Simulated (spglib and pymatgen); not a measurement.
Simulated powder pattern, Fe Kα, λ = 1.93735 Å (kinematic, ideal powder, no thermal factors, no anomalous dispersion; the 14 strongest lines at most, above 1 %, up to 2θ = 90°):

```csv
2θ (°),I/Imax (%)
39.83,27
40.00,100
41.31,89
44.31,22
45.35,18
49.58,45
51.83,29
54.80,23
55.28,15
65.40,13
68.66,12
74.55,20
86.40,12
87.25,12
```

Pick the candidate that matches the pattern.
(A) DyAgSn, P6₃mc (No. 186), a = b = 4.6948 Å, c = 7.4114 Å, α = β = 90.00°, γ = 120.00°
(B) CeAgSn, P6₃mc (No. 186), a = b = 4.7988 Å, c = 7.7704 Å, α = β = 90.00°, γ = 120.00°
(C) Sm3(AgSn)4, Immm (No. 71), a = 4.6207 Å, b = 7.3709 Å, c = 15.4114 Å, α = β = γ = 90.00°
(D) AgSnF6, P-1 (No. 2), a = 5.1172 Å, b = 5.1787 Å, c = 5.6325 Å, α = 65.46°, β = 89.16°, γ = 60.94°

C, Sm3(AgSn)4, Immm (No. 71), a = 4.6207 Å, b = 7.3709 Å, c = 15.4114 Å, α = β = γ = 90.00°

Other candidates: DyAgSn, DFT-relaxed, Materials Project mp-21198; AgSnF6, DFT-relaxed, Materials Project mp-10809; CeAgSn, DFT-relaxed, Materials Project mp-31420.

Structure: Materials Project mp-1205500, relaxed with DFT. Analysis: spglib and pymatgen, 0.01 Å.
